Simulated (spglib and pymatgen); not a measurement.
Simulated powder pattern, Fe Kα, λ = 1.93735 Å (kinematic, ideal powder, no thermal factors, no anomalous dispersion; the 14 strongest lines at most, above 1 %, up to 2θ = 90°):

| 2θ (°) | I/Imax (%) |
|---|---|
| 19.58 | 12 |
| 27.89 | 9.5 |
| 28.80 | 59 |
| 35.01 | 9.5 |
| 37.19 | 37 |
| 39.76 | 24 |
| 39.95 | 29 |
| 40.47 | 100 |
| 42.37 | 20 |
| 44.86 | 18 |
| 55.72 | 39 |
| 69.27 | 21 |
| 70.61 | 16 |
| 72.91 | 18 |

**Question.** To which candidate does the pattern belong?
A. NaPrTiO4, P4/nmm, origin choice 1 (No. 129), a = b = 3.7774 Å, c = 13.1065 Å, α = β = γ = 90.00°
B. NaNdTiO4, P4/nmm, origin choice 1 (No. 129), a = b = 3.7592 Å, c = 13.0986 Å, α = β = γ = 90.00°
C. CsNaTiO3, Cmcm (No. 63), a = 6.0752 Å, b = 11.3944 Å, c = 5.6711 Å, α = β = γ = 90.00°
D. CsTiAlO4, Imm2 (No. 44), a = 5.8216 Å, b = 9.1620 Å, c = 10.1445 Å, α = β = γ = 90.00°

**Answer.** C, CsNaTiO3, Cmcm (No. 63), a = 6.0752 Å, b = 11.3944 Å, c = 5.6711 Å, α = β = γ = 90.00°

Other candidates: CsTiAlO4, DFT-relaxed, Materials Project mp-1225829; NaNdTiO4, DFT-relaxed, Materials Project mp-20980; NaPrTiO4, DFT-relaxed, Materials Project mp-1104533.

The structure is the DFT-relaxed one (GGA, GGA+U or r2SCAN) of Materials Project entry mp-560791. Analysis: spglib and pymatgen, 0.01 Å.
